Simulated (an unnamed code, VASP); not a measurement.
**Co (Cobalt) in two plane-wave programs**

Aim: how closely do two programs agree when they are given the same cell, functional and k mesh? The cell is a member of a volume series, scaled by 1.015 from a relaxed one, so a pressure remains.

Method: plane waves, with VASP 6.6.1 beside it; single point at PBEsol, single point at PBEsol with D3(BJ) and single point at r2SCAN with rVV10, in the unnamed code.

## (1) The starting structure

The structure is hexagonal, space group P6_3/mmc (No. 194). The conventional cell has a = 2.464 Å, b = 2.464 Å, c = 3.981 Å, α = 90.00°, β = 90.00°, γ = 120.00°. Nearest to Co lie 12 Co at 2.45 to 2.46 Å.

As a file:

```
Co
1.0
     2.46446    0.00000    0.00000
    -1.23223    2.13428    0.00000
     0.00000    0.00000    3.98125
Co
2
Cartesian
  1.2322 0.7114 2.9859
  0.0000 1.4229 0.9953
```

## (2) VASP: single point, PBEsol

A single point gives forces, pressure and levels at one fixed geometry, so differences don't come from the geometry; what else differs is listed under the comparison.

Lines of VASP's logs that name or quote its potential files are left out.

The input asks for a relaxation, which ended at its first step since no free force or stress exceeded the threshold; so it serves as a single point.

File INCAR:

```
SYSTEM = Co
PREC = Accurate
ENCUT = 450
EDIFF = 1E-06
NELM = 100
ISMEAR = 1
SIGMA = 0.15
LREAL = .FALSE.
ALGO = Normal
GGA = PS
NBANDS = 19
ISPIN = 2
MAGMOM = 2 2
LASPH = .TRUE.
LMAXMIX = 4
LORBIT = 11
LWAVE = .FALSE.
LCHARG = .FALSE.
KPAR = 8
IBRION = 2
NSW = 30
ISIF = 4
EDIFFG = -0.01
```

File POSCAR:

```
Co
1.0
    2.4644594783      0.0000000000      0.0000000000
   -1.2322297392      2.1342845148      0.0000000000
    0.0000000000      0.0000000000      3.9812510778
Co
2
Direct
    0.6666666667      0.3333333333      0.7500000000
    0.3333333333      0.6666666667      0.2500000000
```

File KPOINTS:

```
Automatic mesh
0
Gamma
21 21 12
0 0 0
```

The projector-augmented-wave data sets are Co (PBE family, release 64).

Run with:

```sh
> mpirun -np 8 vasp_std
```

Numbers of over 12 decimals in the logs are rounded to 6 here.

The log of the run:

```text
[banner, memory and clock lines left out]
running    8 mpi-ranks, on    1 nodes
 distrk:  each k-point on    1 cores,    8 groups
 distr:  one band on    1 cores,    1 groups

 POSCAR found type information on POSCAR Co
 POSCAR found :  1 types and       2 ions
|                                                                             |
|           W    W    AA    RRRRR   N    N  II  N    N   GGGG   !!!           |
|           W    W   A  A   R    R  NN   N  II  NN   N  G    G  !!!           |
|           W    W  A    A  R    R  N N  N  II  N N  N  G       !!!           |
|           W WW W  AAAAAA  RRRRR   N  N N  II  N  N N  G  GGG   !            |
|           WW  WW  A    A  R   R   N   NN  II  N   NN  G    G                |
|           W    W  A    A  R    R  N    N  II  N    N   GGGG   !!!           |
|                                                                             |
|     For optimal performance we recommend to set                             |
|       NCORE = 2 up to number-of-cores-per-socket                            |
|     NCORE specifies how many cores store one orbital (NPAR=cpu/NCORE).      |
|     This setting can greatly improve the performance of VASP for DFT.       |
|     The default, NCORE=1 might be grossly inefficient on modern             |
|     multi-core architectures or massively parallel machines. Do your        |
|     Unfortunately you need to use the default for GW and RPA                |
|     calculations (for HF NCORE is supported but not extensively tested      |
|     yet).                                                                   |
|                                                                             |

|                                                                             |
|               ----> ADVICE to this user running VASP <----                  |
|                                                                             |
|     You enforced a specific xc type in the INCAR file but a different       |
|     [... a line on the potential file left out ...]
|     I HOPE YOU KNOW WHAT YOU ARE DOING!                                     |
|                                                                             |

 LDA part: xc-table for (Slater+PW92), standard interpolation
 POSCAR, INCAR and KPOINTS ok, starting setup
 FFT: planning ... GRIDC
 FFT: planning ... GRID_SOFT
 FFT: planning ... GRID
 WAVECAR not read
 entering main loop
       N       E                     dE             d eps       ncg     rms          rms(c)
DAV:   1     0.752676976238E+02    0.75268E+02   -0.75972E+03 27040   0.118E+03
DAV:   2    -0.142878270048E+02   -0.89556E+02   -0.80768E+02 25785   0.210E+02
DAV:   3    -0.178800851272E+02   -0.35923E+01   -0.34679E+01 28319   0.525E+01
DAV:   4    -0.179350249578E+02   -0.54940E-01   -0.54902E-01 32225   0.558E+00
DAV:   5    -0.179363727511E+02   -0.13478E-02   -0.13477E-02 29177   0.791E-01    0.164E+01
DAV:   6    -0.159179377265E+02    0.20184E+01   -0.89494E+00 28029   0.624E+01    0.668E+00
DAV:   7    -0.155144660320E+02    0.40347E+00   -0.13290E+00 29805   0.220E+01    0.391E+00
DAV:   8    -0.154880779421E+02    0.26388E-01   -0.16012E-02 37027   0.131E+00    0.173E+00
DAV:   9    -0.154713845529E+02    0.16693E-01   -0.27623E-03 40782   0.101E+00    0.461E-01
DAV:  10    -0.154704024072E+02    0.98215E-03   -0.58489E-04 33495   0.287E-01    0.975E-02
DAV:  11    -0.154703384527E+02    0.63954E-04   -0.37673E-05 34763   0.833E-02    0.303E-02
DAV:  12    -0.154703337746E+02    0.46781E-05   -0.46455E-06 27414   0.216E-02    0.184E-02
DAV:  13    -0.154703322090E+02    0.15655E-05   -0.20495E-06 21902   0.172E-02    0.667E-03
DAV:  14    -0.154703318900E+02    0.31908E-06   -0.38809E-07 15833   0.535E-03
   1 F= -.15470332E+02 E0= -.15470353E+02  d E =-.154703E+02  mag=     3.1296
 curvature:   0.00 expect dE= 0.000E+00 dE for cont linesearch  0.000E+00
 trial: gam= 0.00000 g(F)=  0.110E-48 g(S)=  0.360E-07 ort = 0.000E+00 (trialstep = 0.100E+01)
 search vector abs. value=  0.361E-07
 reached required accuracy - stopping structural energy minimisation
```

Parts of OUTCAR (step 2):

```text
ion  position               nearest neighbor table
   1  0.667  0.333  0.750-   2 2.45   2 2.45   2 2.45   2 2.45   2 2.45   2 2.45
   2  0.333  0.667  0.250-   1 2.45   1 2.45   1 2.45   1 2.45   1 2.45   1 2.45

  LATTYP: Found a hexagonal cell.
 ALAT       =     2.4644594783
 C/A-ratio  =     1.6154662363

 Subroutine GETGRP returns: Found 24 space group operations
 (whereof 12 operations were pure point group operations)

The static configuration has the point symmetry D_3d.
 The point group associated with its full space group is D_6h.

 Found    336 irreducible k-points:

   k-points           NKPTS =    336   k-points in BZ     NKDIM =    336   number of bands    NBANDS=     19

   dimension x,y,z NGX =    18 NGY =   18 NGZ =   28
   dimension x,y,z NGXF=    36 NGYF=   36 NGZF=   56

   ENCUT  =  450.0 eV  33.07 Ry    5.75 a.u.   4.26  4.26  6.89*2*pi/ulx,y,z

   NELECT =      18.0000    total number of electrons

 k-points in reciprocal lattice and weights: Automatic mesh
   0.00000000  0.00000000  0.00000000       0.000
   0.04761905  0.00000000  0.00000000       0.001
   0.09523810  0.00000000  0.00000000       0.001
   0.14285714  0.00000000  0.00000000       0.001
   0.19047619  0.00000000  0.00000000       0.001
   0.23809524  0.00000000  0.00000000       0.001
   0.28571429 -0.00000000  0.00000000       0.001
   0.33333333  0.00000000  0.00000000       0.001
   0.38095238  0.00000000  0.00000000       0.001
[...]
0.33333333  0.28571429  0.50000000       0.002
   0.33333333  0.33333333  0.50000000       0.000

 average (electrostatic) potential at core
       1 -77.6895       2 -77.6895

 E-fermi :  10.5724

 spin component 1
 k-point     1 :       0.0000    0.0000    0.0000
  band No.  band energies     occupation
    ...
      8       8.6705      1.00000
      9       8.6705      1.00000
     10       9.8446      1.00000
     11       9.8446      1.00000
     12      10.4396      1.00874
     13      17.2588      0.00000
     14      32.7905      0.00000
     15      35.6883      0.00000
     16      35.6883      0.00000
     17      36.0057      0.00000
    ...

 k-point     2 :       0.0476    0.0000    0.0000
  band No.  band energies     occupation
    ...
      7       8.3379      1.00000
      8       8.6286      1.00000
      9       8.6449      1.00000
     10       9.3826      1.00000
     11       9.8559      1.00000
     12      10.9972     -0.00023
     13      17.2710      0.00000
     14      32.2638      0.00000
     15      34.1772      0.00000
     16      34.6087      0.00000
    ...

 k-point     3 :       0.0952    0.0000    0.0000
  band No.  band energies     occupation
    ...
      7       8.4282      1.00000
      8       8.4409      1.00000
      9       8.5734      1.00000
     10       8.8983      1.00000
     11       9.8858      1.00000
     12      11.8442     -0.00000
     13      17.3101      0.00000
     14      30.5391      0.00000
     15      33.1402      0.00000
     16      33.2543      0.00000
    ...

 k-point     4 :       0.1429    0.0000    0.0000
  band No.  band energies     occupation
    ...
      7       8.3872      1.00000
      8       8.4687      1.00000
      9       8.6049      1.00000
     10       8.6863      1.00000
     11       9.9254      1.00000
     12      12.7773     -0.00000
     13      17.3829      0.00000
     14      28.3520      0.00000
     15      31.7255      0.00000
     16      32.7147      0.00000
    ...

 k-point     5 :       0.1905    0.0000    0.0000
  band No.  band energies     occupation
    ...
      7       8.5562      1.00000
      8       8.5581      1.00000
      9       8.5907      1.00000
     10       8.8192      1.00000
     11       9.9663      1.00000
     12      13.7784      0.00000
     13      17.4979      0.00000
     14      26.1362      0.00000
     15      30.4051      0.00000
     16      32.1850      0.00000
    ...

 k-point     6 :       0.2381    0.0000    0.0000
  band No.  band energies     occupation
    ...
      7       8.4397      1.00000
      8       8.8433      1.00000
      9       8.8558      1.00000
     10       9.0688      1.00000
     11      10.0031      1.00000
     12      14.8403      0.00000
     13      17.6560      0.00000
     14      24.0057      0.00000
     15      29.1997      0.00000
     16      31.4550      0.00000
    ...

  Total       -0.4661695     -0.4661695     -0.4646723      0.0000000      0.0000000      0.0000000
  in kB      -35.6665332    -35.6665332    -35.5519801      0.0000000      0.0000000      0.0000000
  external PRESSURE =     -35.6283488 kB  Pullay stress =       0.0000000 kB

  energy-cutoff  :      450.00
  volume of cell :       20.94
      direct lattice vectors                 reciprocal lattice vectors
     2.464459478  0.000000000  0.000000000     0.405768490  0.234270547  0.000000000
    -1.232229739  2.134284515  0.000000000     0.000000000  0.468541093  0.000000000
     0.000000000  0.000000000  3.981251078     0.000000000  0.000000000  0.251177326

 POSITION                                       TOTAL-FORCE (eV/Angst)
 -----------------------------------------------------------------------------------
      1.23223      0.71143      2.98594        -0.000000     -0.000000      0.000000
     -0.00000      1.42286      0.99531         0.000000      0.000000      0.000000
 -----------------------------------------------------------------------------------
    total drift:                                0.000000     -0.000000     -0.000000

  FREE ENERGIE OF THE ION-ELECTRON SYSTEM (eV)
  ---------------------------------------------------
  free  energy   TOTEN  =       -15.4703318900 eV

  energy  without entropy=      -15.4703961996  energy(sigma->0) =      -15.47035333

 reached required accuracy - stopping structural energy minimisation

 total charge
# of ion       s       p       d       tot
------------------------------------------
    1        0.504   0.556   7.283   8.343
    2        0.504   0.556   7.283   8.343
--------------------------------------------------
tot          1.008   1.113  14.565  16.686

 magnetization (x)
# of ion       s       p       d       tot
------------------------------------------
    1       -0.015  -0.052   1.642   1.574
    2       -0.015  -0.052   1.642   1.574
--------------------------------------------------
tot         -0.031  -0.104   3.283   3.148

[... 6 further parts left out ...]
```

CONTCAR:

```
Co
   1.00000000000000
     2.4644594782999998    0.0000000000000000    0.0000000000000000
    -1.2322297391999999    2.1342845148000000    0.0000000000000000
     0.0000000000000000    0.0000000000000000    3.9812510778000001
  Co
     2
Direct
     0.6666666667000030    0.3333333332999970    0.7500000000000000
     0.3333333332999970    0.6666666667000030    0.2500000000000000
```

The run keeps the 24 symmetry operations of its start, so it cannot find a distortion of lower symmetry.

## (3) the unnamed code: single point, PBEsol

The unnamed code runs on its default PAW (the set named soft_2) files.

The same cell, functional, mesh and smearing now go to the unnamed code, which takes its cutoff from its data sets.

File input.yaml:

```yaml
crystal:
  lattice:
    - [2.46445948, 0.0, 0.0]
    - [-1.23222974, 2.13428451, 0.0]
    - [0.0, 0.0, 3.98125108]
  atoms:
    - { symbol: Co, position: [0.66666667, 0.33333333, 0.75], spin: 2.0 }
    - { symbol: Co, position: [0.33333333, 0.66666667, 0.25], spin: 2.0 }
hamiltonian:
  xc: pbesol
  pseudopotentials: { kind: paw }
magnetization:
  spin_polarized: true
kpoints:
  mp_grid: { grid: [21, 21, 12] }
scf:
  occupations: { method: methfessel_paxton, width: 0.15 }
  n_extra_bands: 8
output:
  forces: true
  stress: true
  eigenvalues: true
```

Run with:

```sh
> dft run input.yaml --threads 2 --pin off --max-ram 4608MiB --backend cpu --events-out ev --progress --plain --runs-dir out
```

The log of the run:

```text
scf.n_extra_bands = 8 over 17 filled bands (N_el = 34.0): the run solves 25 bands
Engine: dft, aarch64-unknown-linux-gnu
Pseudopotentials: kind: paw
Pseudopotential: Co, paw, valence charge 17, recommended cutoff 420 eV (normal), Co.paw
Functional definition: PBEsol
  exchange = pbesol_x
  correlation = pbesol_c
Crystal: 2 atoms, lattice volume = 20.941 Å³
Basis set: ecut = 420 eV, 391 PW (Γ), exchange–correlation on 36×36×54 points (8 copies of the dense FFT grid, shifted against one another)
Bands: 25, of which v1, the nominal top of the filled ones, is band 17 counted from 1 (16 counted from 0)
Symmetry: 24 space group operations
Space group: P63/mmc (ITA 194), of the structure as read, at distance tolerance 2.8e-5 Å
Magnetic group: BNS 194.263 (UNI 1493), of the structure as read, at distance tolerance 2.8e-5 Å
k-points: 336 of 5292
Non-local potential: Co, projectors of the file, l = 0: 3, l = 1: 2, l = 2: 3, l = 3: 1
PAW form: soft (Blöchl's): semilocal exchange-correlation on the pseudo side does not see the compensation charge
PAW frozen core: Co, regenerated for the run's functional, and the local potential with it (the file was generated under x = pbe(κ = 0.804, μ = 0.219515), c = pbe(β = 0.066725))
PAW one-centre angular grid: Co, 590 points (default); XC on 64 Gauss nodes
Initial density: superposition of atomic densities (chi_scale 0.1, normalization cell)
Starting moments: Σ|m| = 4 μB on 2 of 2 sites
Initial wavefunctions: pseudopotential atomic-orbital guess
Functional: x = pbesol(κ = 0.804, μ = 0.123457), c = pbesol(β = 0.046)
SCF iter   1: F=—  HF=-10185.776354 eV  |F-HF|=—  |Δ(HF+E_count)|=         —  Δρ=9.14e-2 (↑9.14e-2 ↓8.85e-2)  dr2=3.72e0  dr2_m=5.39e-2  M=3.309 μB ∫|m|=3.441 μB  β_m=0.30  ethr=3.10e-3  ⟨swp⟩=5.0  Hψ=62286  notcnv=0  defer=337
Mixer restart at iter 1: flushing history
preconditioner: auto → none  [metal: Δε(μ)=0.002 eV  Ē_g=11.932 eV  σ=0.150 eV  W_gap=0.01  n_scr=8 (ndim 8)  ℏωp=34.4 eV  f_vac=0.000  D(μ)=1.80/eV (n_scr^D=22)  sad-step TF]
SCF iter   2: F=—  HF=-10184.528005 eV  |F-HF|=—  |Δ(HF+E_count)|=    1.25e0  Δρ=3.01e-2 (↑1.48e-2 ↓3.01e-2)  dr2=2.27e-1  dr2_m=4.03e-2  M=3.382 μB ∫|m|=3.556 μB  β_m=0.34  ethr=3.10e-3  ⟨swp⟩=2.6  Hψ=34226  notcnv=0  defer=1711
SCF iter   3: F=—  HF=-10185.068490 eV  |F-HF|=—  |Δ(HF+E_count)|=   5.40e-1  Δρ=1.65e-2 (↑1.65e-2 ↓9.43e-3)  dr2=2.49e-2  dr2_m=1.59e-2  M=3.328 μB ∫|m|=3.538 μB  β_m=0.49  ethr=6.66e-4  ⟨swp⟩=1.9  Hψ=19842  notcnv=0  defer=1712
SCF iter   4: F=—  HF=-10185.681614 eV  |F-HF|=—  |Δ(HF+E_count)|=   6.13e-1  Δρ=1.50e-2 (↑1.50e-2 ↓1.40e-2)  dr2=8.29e-2  dr2_m=4.13e-3  M=3.248 μB ∫|m|=3.489 μB  β_m=0.74  ethr=7.33e-5  ⟨swp⟩=2.5  Hψ=28875  notcnv=0  defer=1711
SCF iter   5: F=—  HF=-10185.977870 eV  |F-HF|=—  |Δ(HF+E_count)|=   2.96e-1  Δρ=3.14e-3 (↑3.14e-3 ↓2.94e-3)  dr2=4.18e-3  dr2_m=2.43e-4  M=3.171 μB ∫|m|=3.441 μB  β_m=0.87  ethr=7.33e-5  ⟨swp⟩=2.0  Hψ=32862  notcnv=0  defer=1657
SCF iter   6: F=—  HF=-10185.993239 eV  |F-HF|=—  |Δ(HF+E_count)|=   1.54e-2  Δρ=5.54e-4 (↑3.92e-4 ↓5.54e-4)  dr2=8.04e-5  dr2_m=4.08e-6  M=3.152 μB ∫|m|=3.432 μB  β_m=0.88  ethr=1.23e-5  ⟨swp⟩=2.3  Hψ=30526  notcnv=0  defer=1536
SCF iter   7: F=—  HF=-10185.993332 eV  |F-HF|=—  |Δ(HF+E_count)|=   9.25e-5  Δρ=9.44e-5 (↑5.60e-5 ↓9.44e-5)  dr2=1.73e-6  dr2_m=6.38e-7  M=3.150 μB ∫|m|=3.432 μB  β_m=0.84  ethr=2.36e-7  ⟨swp⟩=1.5  Hψ=21981  notcnv=0  defer=1535
SCF iter   8: F=—  HF=-10185.983835 eV  |F-HF|=—  |Δ(HF+E_count)|=         —  Δρ=3.69e-4 (↑3.69e-4 ↓2.13e-4)  dr2=5.86e-6  dr2_m=1.34e-5  M=3.145 μB ∫|m|=3.429 μB  β_m=0.84  ethr=5.09e-9  ⟨swp⟩=2.1  Hψ=25569  notcnv=0  defer=1531
Mixer restart at iter 8: flushing history
iteration 8: the input's own smearing fills from here on; a Gaussian of 0.15 eV has filled iterations ahead of it
SCF iter   9: F=—  HF=-10185.983841 eV  |F-HF|=—  |Δ(HF+E_count)|=   6.11e-6  S|Δr|=    0.00e0  Δρ=3.20e-4 (↑1.38e-4 ↓3.20e-4)  dr2=2.18e-5  dr2_m=2.11e-6  M=3.144 μB ∫|m|=3.428 μB  β_m=0.80  ethr=5.09e-9  ⟨swp⟩=2.2  Hψ=27224  notcnv=0  defer=1531
SCF iter  10: F=—  HF=-10185.983845 eV  |F-HF|=—  |Δ(HF+E_count)|=   4.49e-6  S|Δr|=    0.00e0  Δρ=3.50e-4 (↑3.50e-4 ↓2.59e-4)  dr2=4.02e-5  dr2_m=4.64e-7  M=3.144 μB ∫|m|=3.428 μB  β_m=0.59  ethr=5.09e-9  ⟨swp⟩=3.0  Hψ=30460  notcnv=0  defer=1531
SCF iter  11: F=—  HF=-10185.983836 eV  |F-HF|=—  |Δ(HF+E_count)|=   9.08e-6  S|Δr|=    0.00e0  Δρ=3.47e-5 (↑3.47e-5 ↓5.86e-6)  dr2=1.58e-7  dr2_m=4.62e-8  M=3.144 μB ∫|m|=3.428 μB  β_m=0.64  ethr=5.09e-9  ⟨swp⟩=2.1  Hψ=27069  notcnv=0  defer=1531
SCF iter  12: F=-10185.983836 eV  HF=-10185.983836 eV  |F-HF|=1.05e-9  |Δ(HF+E_count)|=   3.29e-8  S|Δr|=    0.00e0  Δρ=4.92e-6 (↑4.92e-6 ↓4.78e-6)  dr2=5.48e-10  dr2_m=3.64e-9  M=3.144 μB ∫|m|=3.428 μB  ethr=2.94e-10  ⟨swp⟩=8.2  Hψ=67325  notcnv=0
SCF 1 converged in 12 iterations: F = -10185.983836 eV  dr2 = 5.48e-10
  greatest PAW one-centre occupation: 1.001 electrons in one spin orbital (limit 2), on the Co atom at site 1 (counted from 0), in its partial waves of l = 1
this state was not tested for a lower state beside it, because cold or Methfessel-Paxton smearing, or corrected tetrahedra, fill the levels in a way that the test cannot read (fill_not_monotonic; see scf.lower_state_search)
SCF converged after 12 iterations
Magnetization: 3.1438 μB (18.5719 up, 15.4281 down)
Absolute magnetization: 3.4292 μB (∫|ρ↑−ρ↓|, with the PAW one-centre terms)
Spin contamination: 0.0467 ħ² per cell (⟨S²⟩ above its minimum at these occupations)
Per-site moments (μB) at R_I (Å): [(1.637881, 1.009329), (1.637881, 1.009329)]
Free energy (F): -10185.983836 eV
Harris-Foulkes:  -10185.983836 eV  (|F-HF|=1.05e-9)
Internal energy: -10185.984000 eV  (E = F + TS)
E sigma→0 (E₀):  -10185.983877 eV
Entropy (-TS):   0.000163 eV (0.082 meV/atom)
Fermi energy:    19.314303 eV
--- Per-component energies (eV) ---
  E_band       = -464.889380
  E_kinetic    = 909.520521
  E_local      = -5561.929166  (includes V_loc(G=0)·N_el)
  E_nonlocal   = 910.955601
  E_hartree    = 2330.130479
  E_xc         = -316.220407
  E_vxc        = -409.984859  (∫ρ·V_xc dr)
  E_paw        = -2964.990059  (= ΣΔE_a)
  E_vpaw       = -973.712591  (= ΣTr[D̂ρ^β])
  E_aug_tail   = 0.000126  (compensation charges beyond the density's cutoff)
  E_ewald      = -5493.827932
  E_core_change = 0.376838  (= ΣΔE_core)
  E_smearing   = 0.000163  (= −TS)
  E_closure    = 0.000000  (closes the sum)
  Σ components = -10185.983836   (vs F -10185.983836, Δ=0.00e0)
--- Forces (eV/Å), atoms counted from 1 ---
  atom   1  Co     0.00000000    -0.00000000     0.00000000
  atom   2  Co    -0.00000000     0.00000000     0.00000000
  max |Σ_I F_I| component: 9.25e-18 eV/Å
--- Stress (GPa, compression-positive) ---
       -2.533656       0.000000       0.000000
       -0.000000      -2.533656       0.000000
        0.000000       0.000000      -2.432471
  P = ⅓ Tr σ = -2.4999 GPa (-24.999 kbar)
--- Band table (eV; the first three rows and the last of 672) ---
  k-point 0 ↑: bands = [... 13 lower, 17.0276, 17.0276, 17.3997, 17.3997, 18.5875, 18.5875, 19.0828, 25.9467, ... 4 higher]
  k-point 1 ↑: bands = [... 13 lower, 17.0064, 17.0064, 17.4492, 17.4492, 18.5842, 18.5842, 18.7945, 26.3740, ... 4 higher]
  k-point 2 ↑: bands = [... 13 lower, 16.9477, 16.9477, 17.5757, 17.5757, 18.1184, 18.5705, 18.5705, 27.4801, ... 4 higher]
  k-point 335 ↓: bands = [... 13 lower, 17.4617, 19.1065, 19.1065, 20.4560, 20.4560, 25.8216, 25.8216, 27.5637, ... 4 higher]
```

Elapsed: 27 s, on 2 threads of Arm Neoverse N1, shared host; peak memory 0.53 GiB; 51 s of CPU time.

The run ends at a pressure of -2.50 GPa.

(Continued in part 2 of 2.)

[Lines on the potential files, build, host, timing and source positions are cut from VASP's logs without a mark.]

[Logs are printed without paths, hosts, clocks, repeated set-up lines and the standing remarks that a program may print on its own settings, such as how far it seeks lower states.]

[Hosts, paths, dates, database ids (printed as entryN), source tags and the programs' standing remarks are cut or masked in the printed files.]
